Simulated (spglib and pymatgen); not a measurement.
Simulated powder pattern, Fe Kα, λ = 1.93735 Å (kinematic, ideal powder, no thermal factors, no anomalous dispersion; the 14 strongest lines at most, above 1 %, up to 2θ = 90°):

```csv
2θ (°),I/Imax (%)
6.72,24
13.47,18
32.00,15
33.48,22
38.81,7.6
44.79,5.9
48.46,17
49.04,14
50.14,100
63.00,15
63.48,15
83.28,7.4
83.70,7.3
84.14,6.3
```

Problem. Which structure gives this pattern?
A. Zr6Zn23Si, Fm-3m (No. 225), a = b = c = 12.2845 Å, α = β = γ = 90.00°
B. Zr5CuSb3, P6₃/mcm (No. 193), a = b = 8.6096 Å, c = 5.8322 Å, α = β = 90.00°, γ = 120.00°
C. Zr5CuSn3, P6₃/mcm (No. 193), a = b = 8.6463 Å, c = 5.8787 Å, α = β = 90.00°, γ = 120.00°
D. Zr2CuSi4, Cmcm (No. 63), a = 3.7076 Å, b = 33.0457 Å, c = 3.6827 Å, α = β = γ = 90.00°

Solution. D, Zr2CuSi4, Cmcm (No. 63), a = 3.7076 Å, b = 33.0457 Å, c = 3.6827 Å, α = β = γ = 90.00°

Other candidates: Zr6Zn23Si, DFT-relaxed, Materials Project mp-1207426; Zr5CuSb3, DFT-relaxed, Materials Project mp-1188208; Zr5CuSn3, DFT-relaxed, Materials Project mp-1106301.

Coordinates from mp-1104732 of the Materials Project (computed, not measured). Worked out with spglib and pymatgen to 0.01 Å.
